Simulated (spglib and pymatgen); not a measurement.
# Li3Hg: a form to analyse

Space group P6₃/mmc (No. 194); a = 5.8600 Å, b = 5.8600 Å, c = 4.6960 Å, α = 90.00°, β = 90.00°, γ = 120.00°

```
atom  site  symmetry       x       y       z
----  ----  --------  ------  ------  ------
Li      6h       mm2  0.1737  0.3475  0.2500
Hg      2d      -6m2  0.6667  0.3333  0.2500
```

**Question.** Which lines does a powder of this crystal give with Cu Kα radiation (λ = 1.54184 Å)?

**Answer.** Simulated powder pattern, Cu Kα, λ = 1.54184 Å (kinematic, ideal powder, no thermal factors, no anomalous dispersion; the 30 strongest lines at most, above 1 %, up to 2θ = 90°):

| 2θ (°) | d (Å) | I/Imax (%) | hkl |
|---|---|---|---|
| 17.48 | 5.075 | 42 | (1 0 -1 0) |
| 25.85 | 3.447 | 100 | (1 0 -1 1) |
| 30.51 | 2.930 | 45 | (1 1 -2 0) |
| 35.37 | 2.537 | 9.2 | (2 0 -2 0) |
| 38.33 | 2.348 | 9.9 | (0002) |
| 40.40 | 2.232 | 39 | (2 0 -2 1) |
| 42.42 | 2.131 | 9.4 | (1 0 -1 2) |
| 47.40 | 1.918 | 6.5 | (2 1 -3 0) |
| 49.76 | 1.832 | 23 | (1 1 -2 2) |
| 51.46 | 1.776 | 32 | (2 1 -3 1) |
| 53.15 | 1.723 | 5.9 | (2 0 -2 2) |
| 54.22 | 1.692 | 9.1 | (3 0 -3 0) |
| 62.05 | 1.496 | 9.2 | (1 0 -1 3) |
| 62.53 | 1.485 | 5.8 | (2 1 -3 2) |
| 63.50 | 1.465 | 6.9 | (2 2 -4 0) |
| 66.42 | 1.408 | 2.6 | (3 1 -4 0) |
| 68.34 | 1.373 | 9.3 | (3 0 -3 2) |
| 69.75 | 1.348 | 13 | (3 1 -4 1) |
| 70.71 | 1.332 | 7.6 | (2 0 -2 3) |
| 74.84 | 1.269 | 1.1 | (4 0 -4 0) |
| 76.67 | 1.243 | 8.2 | (2 2 -4 2) |
| 78.01 | 1.225 | 5.9 | (4 0 -4 1) |
| 78.94 | 1.213 | 9.6 | (2 1 -3 3) |
| 79.37 | 1.207 | 3.2 | (3 1 -4 2) |
| 82.09 | 1.174 | 1.2 | (0004) |
| 82.93 | 1.164 | 1.5 | (3 2 -5 0) |
| 84.75 | 1.144 | 1.4 | (1 0 -1 4) |
| 86.03 | 1.130 | 7.7 | (3 2 -5 1) |
| 87.37 | 1.116 | 1.5 | (4 0 -4 2) |
| 88.24 | 1.107 | 5.0 | (4 1 -5 0) |

Structure: Materials Project mp-1185205, relaxed with DFT. (spglib and pymatgen; tolerance 0.01 Å.)
